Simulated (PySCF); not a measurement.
Gas-phase reaction: 3 GaI + 3 Cl2 ⇌ GaI3 + 2 GaCl3

Energies from PySCF (xtb for GFN2), thermal terms from the rigid-rotor harmonic-oscillator model, ideal gas at 1 bar. † marks an energy on the PBE0/def2-TZVP geometry and frequencies; other levels use their own. CCSD(T) freezes the core. All species are closed-shell singlets. I: scalar-relativistic def2 core potential, no spin-orbit coupling. Ga: all electrons, no relativistic terms. CCSD(T) isn't extrapolated to the basis-set limit.

ωB97X-V/def2-TZVP† gives ΔH°(298 K) = -1199 kJ.

Task: What do CCSD(T)/def2-TZVPP†, ωB97M-V/def2-TZVP†, GFN2-xTB give?

Result: CCSD(T)/def2-TZVPP†: -1213 kJ; ωB97M-V/def2-TZVP†: -1141 kJ; GFN2-xTB: -1025 kJ. For scale, ΔH°(298 K) is -1199 kJ at this level, -1141 kJ at ωB97M-V/def2-TZVP†, and runs from -1364 to -946 kJ over the 18 levels computed.
